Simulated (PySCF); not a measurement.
Gas-phase reaction: 2 In(CH3)2NH2 + 5 H2 + 3 C2H2 (acetylene) → 2 In(CH3)3 + 2 (CH3)2NH

Energies from PySCF, thermal terms from the rigid-rotor harmonic-oscillator model, ideal gas at 1 bar. † marks an energy on the PBE0/def2-TZVP geometry and frequencies; other levels use their own. All species are closed-shell singlets. B3LYP is the form with VWN-RPA correlation. In: scalar-relativistic def2 core potential, no spin-orbit coupling. In(CH3)2NH2: computed as isolated molecules; such fragments, hydroxides, amides, oligomers or adducts are transient or little studied in the gas.

```csv
level,"ΔH°(298 K), kJ"
B3LYP/def2-TZVP†,(withheld)
HF/def2-TZVP†,-692
M06-2X/def2-TZVP†,(withheld)
PBE/def2-SVP,-855
PBE/def2-TZVP†,-752
PBE0/def2-TZVP,(withheld)
r2SCAN/def2-TZVP†,(withheld)
LDA/def2-TZVP†,-954
ωB97M-V/def2-TZVP†,-734
ωB97X-V/def2-TZVP†,-788
```

Task: Complete the blanks.

Result: 
- B3LYP/def2-TZVP†, ΔH°(298 K), kJ: -679
- M06-2X/def2-TZVP†, ΔH°(298 K), kJ: -705
- PBE0/def2-TZVP, ΔH°(298 K), kJ: -825
- r2SCAN/def2-TZVP†, ΔH°(298 K), kJ: -757
